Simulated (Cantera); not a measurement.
Predominance diagram of Li at 875 K against the partial pressures of O2 and F2 (log10, bar). Source: NASA polynomial tables (part measured, part estimated), evaluated in Cantera. Candidates: Li(l), LiF(s), Li2O(s). Only these pure phases compete in this equilibrium. Not in the tables: the peroxide.

Which phase is stable at these pairs, and which metal-bearing vapour leads over it? (-2.8, -38); (-8.3, -23.4); (-11.1, -23.4); (-12.5, -18.5); (-18.1, -38); (-16.7, -13.6); (-19.5, -38)


```
log p(O2)  log p(F2)    phase  chief vapour  log p (bar)
---------  ---------  -------  ------------  -----------
-2.8             -38  Li2O(s)           LiF         -9.2
-8.3           -23.4   LiF(s)         Li2F2         -8.1
-11.1          -23.4   LiF(s)         Li2F2         -8.1
-12.5          -18.5   LiF(s)         Li2F2         -8.1
-18.1            -38   LiF(s)         Li2F2         -8.1
-16.7          -13.6   LiF(s)         Li2F2         -8.1
-19.5            -38   LiF(s)         Li2F2         -8.1
```
